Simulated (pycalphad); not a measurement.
Effect of Zn content in Al-Cu-Zn

All values are pycalphad results on the COST 507 light-alloy database (1999) (1 atm), not direct measurements. The data set is of 1999 and partly superseded. Not assessed as a whole: an extrapolation from subsystems, which can miss ternary compounds. Phase fractions are per mole of atoms. Diffusion is slow at the low end, where real alloys seldom reach equilibrium.

Question: One of these alloys has its liquidus at 910 K, its solidus at 817 K, and holds fcc 0.94, ALCU_THETA 0.04, hcp (Zn) 0.01 at 400 K. Which?
A) Al-1.45Cu-3.81Zn (at.%)
B) Al-1.45Cu-1.27Zn (at.%)
C) Al-1.45Cu-0.95Zn (at.%)
D) Al-1.45Cu-1.9Zn (at.%)
E) Al-1.45Cu-5.08Zn (at.%)

Answer: A, Al-1.45Cu-3.81Zn (at.%). The others: Al-1.45Cu-0.95Zn (at.%), liquidus 921, solidus 846; Al-1.45Cu-1.27Zn (at.%), liquidus 920, solidus 843; Al-1.45Cu-1.9Zn (at.%), liquidus 917, solidus 836; Al-1.45Cu-5.08Zn (at.%), liquidus 905, solidus 805

Database names, with the compositions (at.%) that they take in these runs: ALCU_THETA: Al 67 Cu 32.
